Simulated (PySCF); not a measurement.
Gas-phase reaction: 3 vinylsilane = c-Si3H6 + 2 CH + 2 C2H5

Energies from PySCF (xtb for GFN2), thermal terms from the rigid-rotor harmonic-oscillator model, ideal gas at 1 bar. S°(298 K) at PBE0/def2-TZVP differs from the NASA 1993 table for C2H5 (+9 J/mol/K); whether the harmonic model or the table's entry is off was not settled. † marks an energy on the PBE0/def2-TZVP geometry and frequencies; other levels use their own. Open shells (unrestricted): CH (multiplicity 2, electronic degeneracy 4), C2H5 (multiplicity 2); the rest are closed-shell singlets. GFN2 has no spin-polarisation term. Spin-orbit splitting is ignored; it lowers the true energy and changes the entropy of CH. B3LYP is the form with VWN-RPA correlation. c-Si3H6: computed as isolated molecules; such fragments, hydroxides, amides, oligomers or adducts are transient or little studied in the gas. The harmonic model lacks anharmonicity and excited electronic states, which grow with temperature; levels with a mode under 35 cm⁻¹ are left out. Internal rotation in vinylsilane, C2H5 is treated as a harmonic vibration of one conformer, which makes the entropy rough. Warning, spin contamination: CH (B3LYP/def2-TZVP†, M06-2X/def2-TZVP†, PBE/def2-SVP, PBE0/def2-QZVP†).

ΔH° and ΔS° at 298 K: B3LYP/def2-TZVP† 1381 kJ, 327 J/K; GFN2-xTB 1771 kJ, 324 J/K; M06-2X/def2-TZVP† 1419 kJ, 327 J/K; PBE/def2-SVP 1417 kJ, 326 J/K; PBE0/def2-QZVP† 1369 kJ, 327 J/K.

Task: With the heat capacities included, give log10 K (1 bar) at 600, 800, 1200, 2000, 2500 K from B3LYP/def2-TZVP†, GFN2-xTB, M06-2X/def2-TZVP†, PBE/def2-SVP, PBE0/def2-QZVP†.

Result: 
| T (K) | B3LYP/def2-TZVP† | GFN2-xTB | M06-2X/def2-TZVP† | PBE/def2-SVP | PBE0/def2-QZVP† |
|---|---|---|---|---|---|
| 600 | -102.8 | -137.0 | -106.1 | -106.0 | -101.8 |
| 800 | -72.6 | -98.4 | -75.1 | -75.1 | -71.9 |
| 1200 | -42.5 | -59.8 | -44.1 | -44.2 | -42.0 |
| 2000 | -18.6 | -29.1 | -19.6 | -19.6 | -18.2 |
| 2500 | -11.5 | -20.0 | -12.3 | -12.4 | -11.2 |
